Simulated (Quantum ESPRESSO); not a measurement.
```
NaTaO2S
1.0
    3.94156     0.00000     0.00000
    0.00000     4.99602     0.00000
    0.00000     0.00000     3.94156
Na Ta S O
1 1 1 2
Direct
  0.00000   0.00000   0.00000
  0.50000   0.50000   0.50000
  0.50000   0.00000   0.50000
  0.00000   0.50000   0.50000
  0.50000   0.50000   0.00000
```
The cell was made here from a computed Materials Project entry: one of 3 O replaced by S, cell and atoms relaxed (PBE without dispersion, pw.x of a modified build of Quantum ESPRESSO, symmetry kept). The parent is NaTaO3 in Pm-3m; whether this form has been observed was not checked. The swapped cell is a model, not a known phase. Stability against distortions was not tested. The run has no spin polarisation.

A lattice sum over point charges, one formal value an element (Na +1, Ta +5, O -2, S -2), with no Sternheimer factor, costs far less than a self-consistent run. Taken along the main axis of each site's self-consistent tensor, it gives:

```csv
site,"V along that axis, point charges (a.u.)"
Na (atom 1),0.021
Ta (atom 2),0.070
S (atom 3),0.112
"O (atoms 4, 5)",-0.171
```

Question: How do the values of a PBE PAW density (pw.x of Quantum ESPRESSO, JTH datasets) with the all-electron reconstruction of Petrilli and co-workers compare?

Answer: 
| site | Vzz, PAW (a.u.) | PAW over point charges |
|---|---|---|
| Na | 0.143 | 6.9 |
| Ta | 5.576 | 80 |
| S | 0.745 | 6.6 |
| O | -0.315 | 1.8 |
  Cores are frozen. Against all-electron runs on small test molecules, this scheme's |Vzz| missed by −3 % on S, −2 to +6 % on O. Na, Ta had no test against all-electron runs. Spin–orbit coupling is left out, a limit on Ta.
